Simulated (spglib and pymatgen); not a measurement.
**TaTe₄Rh: a form to analyse**

```cif
data_Rh4Ta4Te16
_chemical_formula_sum 'Ta4 Te16 Rh4'
_space_group_name_H-M_alt 'Pmn21'
_space_group_IT_number 31
_space_group_name_Hall 'P 2ac -2'
_cell_length_a 3.78241
_cell_length_b 12.79070
_cell_length_c 13.56976
_cell_angle_alpha 90.000
_cell_angle_beta 90.000
_cell_angle_gamma 90.000
loop_
_atom_site_label
_atom_site_type_symbol
_atom_site_symmetry_multiplicity
_atom_site_Wyckoff_symbol
_atom_site_fract_x
_atom_site_fract_y
_atom_site_fract_z
_atom_site_occupancy
Ta1 Ta 2 a 0.00000 0.05300 0.00370 1
Ta2 Ta 2 a 0.00000 0.26840 0.49170 1
Te1 Te 2 a 0.00000 0.06650 0.39260 1
Te2 Te 2 a 0.00000 0.19160 0.85630 1
Te3 Te 2 a 0.00000 0.34720 0.09150 1
Te4 Te 2 a 0.00000 0.41060 0.63580 1
Te5 Te 2 a 0.00000 0.56530 0.39990 1
Te6 Te 2 a 0.50000 0.32430 0.35020 1
Te7 Te 2 a 0.00000 0.84980 0.10570 1
Te8 Te 2 a 0.50000 0.10920 0.14480 1
Rh1 Rh 2 a 0.50000 0.46460 0.49940 1
Rh2 Rh 2 a 0.00000 0.75380 0.49240 1
```

### Question
Which lines does a powder of this crystal give with Cu Kα radiation (λ = 1.54184 Å)?

### Answer
Simulated powder pattern, Cu Kα, λ = 1.54184 Å (kinematic, ideal powder, no thermal factors, no anomalous dispersion; the 30 strongest lines at most, above 1 %, up to 2θ = 90°):

| 2θ (°) | I/Imax (%) | hkl |
|---|---|---|
| 13.05 | 100 | (002) |
| 15.32 | 6.0 | (021) |
| 28.19 | 7.8 | (121) |
| 28.68 | 26 | (041) |
| 30.45 | 94 | (122) |
| 30.82 | 7.0 | (103) |
| 30.91 | 18 | (042) |
| 33.93 | 77 | (123) |
| 34.34 | 23 | (043)+(132) |
| 35.95 | 13 | (025) |
| 36.81 | 6.0 | (140) |
| 38.70 | 21 | (044) |
| 39.21 | 23 | (142) |
| 40.93 | 10 | (105) |
| 43.41 | 38 | (125) |
| 45.78 | 6.9 | (144) |
| 48.11 | 25 | (200) |
| 49.04 | 15 | (126) |
| 49.05 | 9.4 | (160) |
| 49.11 | 9.9 | (027) |
| 49.54 | 22 | (161) |
| 50.07 | 6.9 | (202) |
| 54.06 | 7.7 | (008) |
| 56.98 | 7.5 | (241) |
| 60.44 | 8.6 | (243) |
| 63.38 | 11 | (244)+(029) |
| 71.20 | 6.5 | (227) |
| 78.62 | 6.1 | (322) |
| 80.50 | 6.4 | (323) |
| 81.07 | 10.0 | (1 4 10) |

The structure is the DFT-relaxed one (GGA, GGA+U or r2SCAN) of Materials Project entry mp-1190788. Worked out with spglib and pymatgen to 0.01 Å.
